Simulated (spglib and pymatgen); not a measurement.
A powder of Ba$_{3}$Nb$_{2}$CdO$_{9}$ is trigonal.

Simulated powder pattern, Cu Kα, λ = 1.54184 Å (kinematic, ideal powder, no thermal factors, no anomalous dispersion; the 18 strongest lines at most, above 1 %, up to 2θ = 90°):

```csv
2θ (°),I/Imax (%)
29.74,100
29.90,98
36.53,2.4
36.80,7.5
42.68,61
52.67,20
52.98,39
53.08,19
61.75,19
62.13,19
70.11,17
70.38,17
77.63,3.0
78.30,9.2
85.35,11
85.76,10
86.01,10
86.09,10
```

**Question.** Index the lines and give the lattice centring and cell parameters.

**Answer.** Centring P, a = b = 5.976 Å, c = 7.379 Å, α = β = 90.00°, γ = 120.00°. Lines: 29.74° (0 1 -1 2)+(1 0 -1 2), 29.90° (1 1 -2 0), 36.53° (0003), 36.80° (0 2 -2 1)+(2 0 -2 1), 42.68° (2 0 -2 2)+(0 2 -2 2), 52.67° (1 0 -1 4)+(0 1 -1 4), 52.98° (1 2 -3 2)+(2 1 -3 2), 53.08° (3 0 -3 0), 61.75° (0 2 -2 4)+(2 0 -2 4), 62.13° (2 2 -4 0), 70.11° (2 1 -3 4), 70.38° (3 1 -4 2)+(1 3 -4 2), 77.63° (0006), 78.30° (0 4 -4 2)+(4 0 -4 2), 85.35° (1 1 -2 6), 85.76° (1 3 -4 4), 86.01° (2 3 -5 2)+(3 2 -5 2), 86.09° (4 1 -5 0). The structure behind the pattern has space group P-3m1 (No. 164); the lines alone need not fix it.

The structure is the DFT-relaxed one (GGA, GGA+U or r2SCAN) of Materials Project entry mp-1214502. By spglib and pymatgen, symprec 0.01 Å.
